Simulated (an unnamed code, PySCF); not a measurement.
Ligand exchange on a metal centre used in film growth or etching (Zr OH-H). Isolated molecules, 0 K electronic values unless said otherwise. One relaxed conformer stands for each flexible species; it need not be the lowest.

Quantity: redistribution energy (mixed species minus the weighted end members), in eV.

Level 1: frozen-core MP2/def2-TZVPP // PBE-D3(BJ)/def2-SVP (unnamed code)
Level 2: PBE/6-31G* (LANL2DZ on Zr) // PBE-D3(BJ)/def2-SVP (PySCF)
Level 3: frozen-core MP2/6-31G* (LANL2DZ on Zr) // PBE-D3(BJ)/def2-SVP (PySCF)
Level 4: HF/6-31G* (LANL2DZ on Zr) // PBE-D3(BJ)/def2-SVP (PySCF)

```tsv
species	level 2	level 3	level 4
3 of 4 OH replaced by H: [Zr(OH)(H)3]	-0.325	-0.342	-0.186
1 of 4 OH replaced by H: [Zr(OH)3(H)]	-0.44	-0.44	-0.285
2 of 4 OH replaced by H: [Zr(OH)2(H)2]	-0.52	-0.53	-0.330
```

Q: What does level 1 give for each?

A: 
- 3 of 4 OH replaced by H: [Zr(OH)(H)3]: -0.296
- 1 of 4 OH replaced by H: [Zr(OH)3(H)]: -0.356
- 2 of 4 OH replaced by H: [Zr(OH)2(H)2]: -0.44
